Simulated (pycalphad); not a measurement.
Source of the numbers: pycalphad with the COST 507 light-alloy database (1999); pressure 1 atm. The database dates from 1999; later assessments differ in places, in temperatures and in the compounds included. Amounts are mole fractions of atoms.

Task: Give the equilibrium state of Cu-31.8Cr (at.%) at 1500 K.

Result: liquid, fraction 0.710, with 3.9 Cr at.%; bcc, fraction 0.290, with >99.99 Cr at.%.

Task: Give the equilibrium state of Cu-31.8Cr (at.%) at 1200 K.

Result: 
```
T = 1200.00 K, P = 101325 Pa, N = 1 mol of atoms
G = -56300 J/mol, H = 25258 J/mol, S = 67.96 J/(mol K)  (SER reference)
chemical potentials (J/mol): Cu -59924, Cr -48525
phase             fraction      x(Cu)      x(Cr)
FCC_A1              0.6839     0.9973     0.0027
BCC_A2              0.3161   1.53e-09     1.0000
```

FCC_A1 is fcc; BCC_A2 is bcc.
